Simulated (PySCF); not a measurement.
Gas-phase reaction: 2 BCl2OH + BH2 ⇌ 2 Cl2 + 3 B + 2 H2O

Computed with PySCF and rigid-rotor harmonic-oscillator thermochemistry at 1 bar. S°(298 K) at PBE0/def2-TZVP differs from the NASA 1993 table for BH2 (+14 J/mol/K); whether the harmonic model or the table's entry is off was not settled. † marks an energy on the PBE0/def2-TZVP geometry and frequencies; other levels use their own. MP2 and CCSD(T) freeze the core. 6-31G* has spherical d functions here. Open shells (unrestricted): BH2 (multiplicity 2), B (multiplicity 2, electronic degeneracy 6); the rest are closed-shell singlets. Spin-orbit splitting is ignored; it lowers the true energy and changes the entropy of B. B3LYP is the form with VWN-RPA correlation. BCl2OH: computed as isolated molecules; such fragments, hydroxides, amides, oligomers or adducts are transient or little studied in the gas. MP2 isn't extrapolated to the basis-set limit; its ΔH°(298 K) is 2350.3 kJ in def2-SVP and 2223.3 kJ in def2-TZVPP. CCSD(T) isn't extrapolated to the basis-set limit; its ΔH°(298 K) is 2219.7 kJ in def2-SVP and 2102.2 kJ in def2-TZVPP. The harmonic model lacks anharmonicity and excited electronic states, which grow with temperature; levels with a mode under 35 cm⁻¹ are left out. Internal rotation in BCl2OH is treated as a harmonic vibration of one conformer, which makes the entropy rough.

```json
[
 {"level": "B3LYP/6-31G*", "ΔE electronic, kJ": "2270", "ΔH°(298 K), kJ": "2256", "ΔS°(298 K), J/K": "500", "ΔG°(1800 K), kJ": "1352"},
 {"level": "BLYP/def2-TZVP†", "ΔE electronic, kJ": "2113", "ΔH°(298 K), kJ": "2100", "ΔS°(298 K), J/K": "498", "ΔG°(1800 K), kJ": "1201"},
 {"level": "CCSD(T)/def2-SVP†", "ΔE electronic, kJ": "2233", "ΔH°(298 K), kJ": "2220", "ΔS°(298 K), J/K": "498", "ΔG°(1800 K), kJ": "1321"},
 {"level": "CCSD(T)/def2-TZVPP†", "ΔE electronic, kJ": "2115", "ΔH°(298 K), kJ": "2102", "ΔS°(298 K), J/K": "498", "ΔG°(1800 K), kJ": "1203"},
 {"level": "M06-2X/def2-TZVP†", "ΔE electronic, kJ": "2218", "ΔH°(298 K), kJ": "2205", "ΔS°(298 K), J/K": "498", "ΔG°(1800 K), kJ": "1306"},
 {"level": "MP2/def2-SVP†", "ΔE electronic, kJ": "2363", "ΔH°(298 K), kJ": "2350", "ΔS°(298 K), J/K": "498", "ΔG°(1800 K), kJ": "1451"},
 {"level": "MP2/def2-TZVPP†", "ΔE electronic, kJ": "2236", "ΔH°(298 K), kJ": "2223", "ΔS°(298 K), J/K": "498", "ΔG°(1800 K), kJ": "1324"},
 {"level": "PBE/def2-SVP", "ΔE electronic, kJ": "2357", "ΔH°(298 K), kJ": "2344", "ΔS°(298 K), J/K": "499", "ΔG°(1800 K), kJ": "1444"},
 {"level": "LDA/def2-TZVP†", "ΔE electronic, kJ": "2414", "ΔH°(298 K), kJ": "2401", "ΔS°(298 K), J/K": "498", "ΔG°(1800 K), kJ": "1502"},
 {"level": "ωB97M-V/def2-TZVP†", "ΔE electronic, kJ": "2198", "ΔH°(298 K), kJ": "2185", "ΔS°(298 K), J/K": "498", "ΔG°(1800 K), kJ": "1286"}
]
```
ΔH° is lowest at BLYP/def2-TZVP† and highest at LDA/def2-TZVP†. No reference value is set beside these.
